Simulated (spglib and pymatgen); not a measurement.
This cell was written in a non-standard basis with a shifted origin.

```xyz
9
Lattice="0.0000 0.0000 4.0104 7.4846 0.0000 -4.0104 -11.2269 6.4818 4.0104" Properties=species:S:1:pos:R:3 pbc="T T T"
Gd    -8.4355     5.9238     3.1455
Gd    -5.5301     3.2800     3.1455
Gd    -0.9509     0.6362     3.1455
In    -3.4260     4.9232     1.1403
In    -0.5799     3.2800     1.1403
In     4.0586     1.6368     1.1403
Ir    -2.4773     3.2800     3.1455
Ir    -6.2195     5.4406     5.1507
Ir     1.2650     1.1194     1.1404
```

### Question
Determine the space group and list the independent atoms.

### Answer
Hexagonal, point group -6m2, Pearson symbol hP9; the primitive cell holds 9 atoms. Sites, in one of the equivalent choices of origin:

Space group P-62m (No. 189); a = 7.4846 Å, b = 7.4846 Å, c = 4.0104 Å, α = 90.00°, β = 90.00°, γ = 120.00°

| atom | site | symmetry | x | y | z |
|---|---|---|---|---|---|
| Gd | 3f | m2m | 0.0000 | 0.5921 | 0.0000 |
| In | 3g | m2m | 0.7465 | 0.7465 | 0.5000 |
| Ir | 1a | -62m | 0.0000 | 0.0000 | 0.0000 |
| Ir | 2d | -6.. | 0.3333 | 0.6667 | 0.5000 |

Structure: Materials Project mp-19745, relaxed with DFT. By spglib and pymatgen, symprec 0.01 Å.
